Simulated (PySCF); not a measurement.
Gas-phase reaction: 2 GeI4 + 2 GeF3 = 3 F2 + 4 GeI2

Energies from PySCF, thermal terms from the rigid-rotor harmonic-oscillator model, ideal gas at 1 bar. † marks an energy on the PBE0/def2-TZVP geometry and frequencies; other levels use their own. MP2 and CCSD(T) freeze the core. Open shells (unrestricted): GeF3 (multiplicity 2); the rest are closed-shell singlets. I: scalar-relativistic def2 core potential, no spin-orbit coupling. Ge: all electrons, no relativistic terms. GeF3: computed as isolated molecules; such fragments, hydroxides, amides, oligomers or adducts are transient or little studied in the gas. MP2 isn't extrapolated to the basis-set limit; its ΔH°(298 K) is 1978.0 kJ in def2-SVP and 2061.5 kJ in def2-TZVPP. CCSD(T) isn't extrapolated to the basis-set limit. The harmonic model lacks anharmonicity and excited electronic states, which grow with temperature; levels with a mode under 35 cm⁻¹ are left out. Soft modes under 120 cm⁻¹ make the harmonic entropy rough for GeI4, GeI2.

```json
[
 {"level": "BLYP/def2-TZVP†", "ΔE electronic, kJ": "1606", "ΔH°(298 K), kJ": "1593", "ΔS°(298 K), J/K": "483", "ΔG°(2500 K), kJ": "491"},
 {"level": "CCSD(T)/def2-SVP†", "ΔE electronic, kJ": "1812", "ΔH°(298 K), kJ": "1799", "ΔS°(298 K), J/K": "483", "ΔG°(2500 K), kJ": "697"},
 {"level": "HF/def2-TZVP†", "ΔE electronic, kJ": "2063", "ΔH°(298 K), kJ": "2050", "ΔS°(298 K), J/K": "483", "ΔG°(2500 K), kJ": "948"},
 {"level": "M06-2X/def2-TZVP†", "ΔE electronic, kJ": "2008", "ΔH°(298 K), kJ": "1995", "ΔS°(298 K), J/K": "483", "ΔG°(2500 K), kJ": "893"},
 {"level": "MP2/def2-TZVPP†", "ΔE electronic, kJ": "2075", "ΔH°(298 K), kJ": "2062", "ΔS°(298 K), J/K": "483", "ΔG°(2500 K), kJ": "959"},
 {"level": "PBE/def2-SVP", "ΔE electronic, kJ": "1664", "ΔH°(298 K), kJ": "1651", "ΔS°(298 K), J/K": "477", "ΔG°(2500 K), kJ": "565"},
 {"level": "PBE0/def2-QZVP†", "ΔE electronic, kJ": "1849", "ΔH°(298 K), kJ": "1836", "ΔS°(298 K), J/K": "483", "ΔG°(2500 K), kJ": "734"},
 {"level": "PBE0/def2-SVP†", "ΔE electronic, kJ": "1786", "ΔH°(298 K), kJ": "1773", "ΔS°(298 K), J/K": "483", "ΔG°(2500 K), kJ": "670"},
 {"level": "PBE0/def2-TZVP", "ΔE electronic, kJ": "1833", "ΔH°(298 K), kJ": "1820", "ΔS°(298 K), J/K": "483", "ΔG°(2500 K), kJ": "718"},
 {"level": "ωB97X-V/def2-TZVP†", "ΔE electronic, kJ": "1922", "ΔH°(298 K), kJ": "1909", "ΔS°(298 K), J/K": "483", "ΔG°(2500 K), kJ": "807"}
]
```
ΔH° is lowest at BLYP/def2-TZVP† and highest at MP2/def2-TZVPP†. No reference value is set beside these.
